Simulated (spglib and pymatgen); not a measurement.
A powder of KNaHf$_{4}$(PO$_{4}$)$_{6}$ is trigonal.

Simulated powder pattern, Cu Kα, λ = 1.54184 Å (kinematic, ideal powder, no thermal factors, no anomalous dispersion; the 18 strongest lines at most, above 1 %, up to 2θ = 90°):

| 2θ (°) | I/Imax (%) |
|---|---|
| 13.84 | 19 |
| 19.18 | 71 |
| 20.06 | 100 |
| 23.15 | 23 |
| 27.89 | 38 |
| 30.69 | 65 |
| 34.60 | 27 |
| 35.12 | 34 |
| 40.77 | 10 |
| 42.39 | 15 |
| 44.17 | 12 |
| 45.43 | 14 |
| 47.32 | 23 |
| 50.37 | 22 |
| 54.52 | 11 |
| 54.88 | 22 |
| 58.90 | 13 |
| 60.27 | 17 |

Task: What lattice and cell parameters give these lines?

Result: Centring R, a = 8.853 Å, b = 8.853 Å, c = 23.213 Å, α = 90.00°, β = 90.00°, γ = 120.00°. Lines: 13.84° (0 1 -1 2), 19.18° (1 0 -1 4), 20.06° (1 1 -2 0), 23.15° (1 1 -2 3)+(2 -1 -1 3), 27.89° (0 2 -2 4), 30.69° (2 -1 -1 6)+(1 1 -2 6), 34.60° (2 1 -3 4)+(3 -1 -2 4), 35.12° (3 0 -3 0), 40.77° (2 2 -4 0), 42.39° (0 3 -3 6)+(3 0 -3 6), 44.17° (1 2 -3 8)+(3 -2 -1 8), 45.43° (4 -3 -1 4)+(1 3 -4 4), 47.32° (4 -2 -2 6)+(2 2 -4 6), 50.37° (3 -1 -2 10)+(2 1 -3 10), 54.52° (3 2 -5 4)+(5 -2 -3 4), 54.88° (1 4 -5 0)+(4 1 -5 0), 58.90° (4 -3 -1 10)+(1 3 -4 10), 60.27° (5 -1 -4 6)+(5 -4 -1 6). The structure behind the pattern has space group R-3, hexagonal axes (No. 148); the lines alone need not fix it.

Structure: Materials Project mp-1223505, relaxed with DFT. By spglib and pymatgen, symprec 0.01 Å.
